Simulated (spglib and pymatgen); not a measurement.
Gd2TeO2 structure problem

Space group I4/mmm (No. 139); a = b = 3.9672 Å, c = 12.6026 Å, α = β = γ = 90.00°

| atom | site | symmetry | x | y | z |
|---|---|---|---|---|---|
| Gd | 4e | 4mm | 0.0000 | 0.0000 | 0.3390 |
| Te | 2a | 4/mmm | 0.0000 | 0.0000 | 0.0000 |
| O | 4d | -4m2 | 0.0000 | 0.5000 | 0.2500 |

**Question.** Compute the powder pattern for Cu Kα radiation (λ = 1.54184 Å).

**Answer.** Simulated powder pattern, Cu Kα, λ = 1.54184 Å (kinematic, ideal powder, no thermal factors, no anomalous dispersion; the 30 strongest lines at most, above 1 %, up to 2θ = 90°):

| 2θ (°) | I/Imax (%) | hkl |
|---|---|---|
| 14.05 | 2.0 | (002) |
| 23.51 | 1.7 | (101) |
| 31.00 | 100 | (103) |
| 31.90 | 40 | (110) |
| 43.06 | 8.6 | (006) |
| 43.18 | 2.2 | (114) |
| 45.74 | 20 | (200) |
| 54.58 | 22 | (116) |
| 56.29 | 37 | (213) |
| 64.63 | 10 | (206) |
| 66.68 | 6.2 | (220) |
| 71.44 | 8.4 | (109) |
| 75.35 | 7.8 | (303) |
| 75.83 | 6.9 | (310) |
| 82.74 | 5.4 | (226) |
| 89.07 | 9.9 | (219) |

The structure is the DFT-relaxed one (GGA, GGA+U or r2SCAN) of Materials Project entry mp-16035. Worked out with spglib and pymatgen to 0.01 Å.
